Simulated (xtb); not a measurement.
diethyl selenide (C4H10Se), singlet, from a rough starting geometry; GFN2-xTB (xtb).

xtb was given this input:
```
$ xtb mol.xyz --gfn 2 --opt vtight --json

# file mol.xyz
15

C      2.63543066    -0.13202171     0.03428585
C      1.18491862     0.10686527    -0.24736336
Se     0.01749989    -0.98059740     0.95838639
C     -1.62021834     0.07440543     0.80780659
C     -2.36076483    -0.04621441    -0.54614950
H      2.86738463     0.13956258     1.11910292
H      2.93014602    -1.18834418    -0.05136930
H      3.27165539     0.53205690    -0.58607004
H      0.94644604     1.10018046    -0.14369207
H      1.02076384    -0.30004635    -1.29113126
H     -1.27604650     1.15425308     0.92673187
H     -2.22858215    -0.17838187     1.59824956
H     -2.69228867    -1.08136057    -0.60955370
H     -1.68798389     0.18039349    -1.40729158
H     -3.17425987     0.60548840    -0.58638890
```

Output, abridged:

```
   ID    Z sym.   atoms
    1    6 C      1, 2, 4, 5
    2   34 Se     3
    3    1 H      6-15

           -------------------------------------------------
          |                Calculation Setup                |
           -------------------------------------------------

           -------------------------------------------------
          |                 G F N 2 - x T B                 |
           -------------------------------------------------

          ...................................................
          :                      SETUP                      :
          :.................................................:
          :  # basis functions                  36          :
          :  # atomic orbitals                  35          :
          :  # shells                           21          :
          :  # electrons                        32          :
          :  max. iterations                   250          :
          :  Hamiltonian                  GFN2-xTB          :
          :  restarted?                      false          :
          :  GBSA solvation                  false          :
          :  PC potential                    false          :
          :  electronic temp.          300.0000000     K    :
          :  accuracy                    1.0000000          :
          :  -> integral cutoff          0.2500000E+02      :
          :  -> integral neglect         0.1000000E-07      :
          :  -> SCF convergence          0.1000000E-05 Eh   :
          :  -> wf. convergence          0.1000000E-03 e    :
          :  Broyden damping             0.4000000          :
          :  net charge                          0          :
          :  unpaired electrons                  0          :
          ...................................................

 iter      E             dE          RMSdq      gap      omega  full diag
   1    -16.9583771 -0.169584E+02  0.403E+00    4.72       0.0  T
   2    -17.0189858 -0.606087E-01  0.296E+00    4.11       1.0  T
   3    -17.0214674 -0.248168E-02  0.141E+00    4.12       1.0  T
   4    -17.0217402 -0.272720E-03  0.337E-01    4.01       1.0  T
   5    -17.0218192 -0.789938E-04  0.179E-01    4.01       1.0  T
   6    -17.0218284 -0.923985E-05  0.456E-02    4.00       1.0  T
   7    -17.0218303 -0.187842E-05  0.303E-02    4.00       1.0  T
   8    -17.0218310 -0.699873E-06  0.663E-03    4.00       3.9  T
   9    -17.0218310 -0.122761E-07  0.239E-03    4.00      10.8  T
  10    -17.0218310 -0.305745E-08  0.670E-04    4.00      38.5  T
  11    -17.0218310 -0.401961E-09  0.291E-04    4.00      88.8  T

   *** convergence criteria satisfied after 11 iterations ***

         :::::::::::::::::::::::::::::::::::::::::::::::::::::
         ::                     SUMMARY                     ::
         :::::::::::::::::::::::::::::::::::::::::::::::::::::
         :: total energy             -16.810896341826 Eh    ::
         :: gradient norm              0.141497466305 Eh/a0 ::
         :: HOMO-LUMO gap              4.001989807843 eV    ::
         ::.................................................::
         :: SCC energy               -17.021823953057 Eh    ::
         :: -> isotropic ES            0.004113983696 Eh    ::
         :: -> anisotropic ES          0.003198237055 Eh    ::
         :: -> anisotropic XC          0.010878841839 Eh    ::
         :: -> dispersion             -0.008582537441 Eh    ::
         :: repulsion energy           0.210927611231 Eh    ::
         :: add. restraining           0.000000000000 Eh    ::
         :: total charge              -0.000000000000 e     ::
         :::::::::::::::::::::::::::::::::::::::::::::::::::::

      -----------------------------------------------------------
     |                   =====================                   |
     |                        A N C O P T                        |
     |                   =====================                   |
[...]
 * total energy  :   -16.8252911 Eh     change       -0.1216392E-06 Eh
 * total energy  :   -16.8252912 Eh     change       -0.1231289E-06 Eh
 * total energy  :   -16.8252913 Eh     change       -0.1254472E-06 Eh
 * total energy  :   -16.8252915 Eh     change       -0.1279129E-06 Eh
 * total energy  :   -16.8252916 Eh     change       -0.1294928E-06 Eh
 * total energy  :   -16.8252917 Eh     change       -0.1300233E-06 Eh
 * total energy  :   -16.8252919 Eh     change       -0.1282566E-06 Eh
 * total energy  :   -16.8252920 Eh     change       -0.1241291E-06 Eh
 * total energy  :   -16.8252921 Eh     change       -0.1178060E-06 Eh
 * total energy  :   -16.8252922 Eh     change       -0.1099992E-06 Eh
 * total energy  :   -16.8252923 Eh     change       -0.1020639E-06 Eh
 * total energy  :   -16.8252924 Eh     change       -0.9467129E-07 Eh
   *** GEOMETRY OPTIMIZATION CONVERGED AFTER 63 ITERATIONS ***
         :: total energy             -16.825292402389 Eh    ::
[...]
        24                          0.1524203               4.1476
        25                          0.1618557               4.4043
        26                          0.1693567               4.6084
        27                          0.1737198               4.7272
       ...                                ...                  ...
        35                          0.6668825              18.1468
      -------------------------------------------------------------
                  HL-Gap            0.1478088 Eh            4.0221 eV
             Fermi-level           -0.2793423 Eh           -7.6013 eV

     #   Z          covCN         q      C6AA      α(0)
     1   6 C        3.783    -0.098    22.391     6.740
     2   6 C        3.788    -0.011    20.781     6.493
     3  34 Se       1.984    -0.231   243.611    27.197
     4   6 C        3.789    -0.013    20.819     6.499
     5   6 C        3.773    -0.098    22.407     6.745
     6   1 H        0.925     0.050     2.321     2.383
     7   1 H        0.925     0.050     2.324     2.384
     8   1 H        0.925     0.040     2.443     2.444
     9   1 H        0.925     0.043     2.413     2.429
    10   1 H        0.925     0.043     2.414     2.430
    11   1 H        0.925     0.044     2.394     2.420
    12   1 H        0.925     0.052     2.297     2.370
    13   1 H        0.925     0.050     2.321     2.382
    14   1 H        0.925     0.041     2.437     2.441
    15   1 H        0.925     0.039     2.462     2.454

 Mol. C6AA /au·bohr⁶  :       2447.161665
 Mol. C8AA /au·bohr⁸  :      80787.813086
 Mol. α(0) /au        :         77.810422

Wiberg/Mayer (AO) data.
largest (>0.10) Wiberg bond orders for each atom

 ---------------------------------------------------------------------------
     #   Z sym  total        # sym  WBO       # sym  WBO       # sym  WBO
 ---------------------------------------------------------------------------
     1   6 C    3.996 --     2 C    1.028     6 H    0.982     7 H    0.981
                             8 H    0.980
     2   6 C    3.986 --     1 C    1.028     3 Se   1.007    10 H    0.967
                             9 H    0.966
     3  34 Se   2.190 --     4 C    1.014     2 C    1.007
     4   6 C    3.985 --     5 C    1.027     3 Se   1.014    11 H    0.964
                            12 H    0.963
     5   6 C    3.996 --     4 C    1.027    14 H    0.985    13 H    0.985
                            15 H    0.978
     6   1 H    0.997 --     1 C    0.982
     7   1 H    0.998 --     1 C    0.981
     8   1 H    0.998 --     1 C    0.980
     9   1 H    0.998 --     2 C    0.966
    10   1 H    0.998 --     2 C    0.967
    11   1 H    0.998 --     4 C    0.964
    12   1 H    0.997 --     4 C    0.963
    13   1 H    0.998 --     5 C    0.985
    14   1 H    0.998 --     5 C    0.985
    15   1 H    0.998 --     5 C    0.978
 ---------------------------------------------------------------------------

Topologies differ in total number of bonds
Writing topology from bond orders to xtbtopo.mol

molecular dipole:
                 x           y           z       tot (Debye)
 q only:       -0.066       0.464      -0.423
   full:       -0.176       0.767      -0.649       2.593
molecular quadrupole (traceless):
                xx          xy          yy          xz          yz          zz
 q only:        4.094      -0.075      -2.131      -0.639       1.427      -1.963
  q+dip:        4.228       0.464      -1.828      -1.527       3.019      -2.400
   full:        5.267       0.090      -2.458      -1.739       2.197      -2.809

optimized geometry written to: xtbopt.xyz

           -------------------------------------------------
          | TOTAL ENERGY              -16.825292402389 Eh   |
          | GRADIENT NORM               0.000028298133 Eh/α |
          | HOMO-LUMO GAP               4.022082406147 eV   |
           -------------------------------------------------

normal termination of xtb
```
